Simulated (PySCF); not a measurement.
Ligand exchange on a metal centre used in film growth or etching (Zr OH-NH2). All species are isolated molecules in the gas phase. One relaxed conformer stands for each flexible species; it need not be the lowest.

The HOMO from two functionals at the same geometries (PBE-D3(BJ)/def2-SVP), both in PySCF: PBE-D3(BJ)/def2-TZVP and B3LYP-D3(BJ)/def2-TZVP. B3LYP has the VWN-RPA correlation part, as in Gaussian. 

```tsv
species	PBE-D3(BJ)/def2-TZVP (eV)	B3LYP-D3(BJ)/def2-TZVP (eV)
0 of 4 OH replaced by NH2 ([Zr(OH)4])	-6.77	-8.17
1 of 4 OH replaced by NH2 ([Zr(OH)3(NH2)])	-5.56	-6.73
3 of 4 OH replaced by NH2	-5.34	-6.46
4 of 4 OH replaced by NH2 ([Zr(NH2)4])	-5.34	-6.47
```

Over these rows, drawn at random from the members with no instability flagged (it was tested for open shells, ions and some series alone), PBE minus B3LYP-D3(BJ): mean +1.20 eV, from +1.12 eV to +1.40 eV.
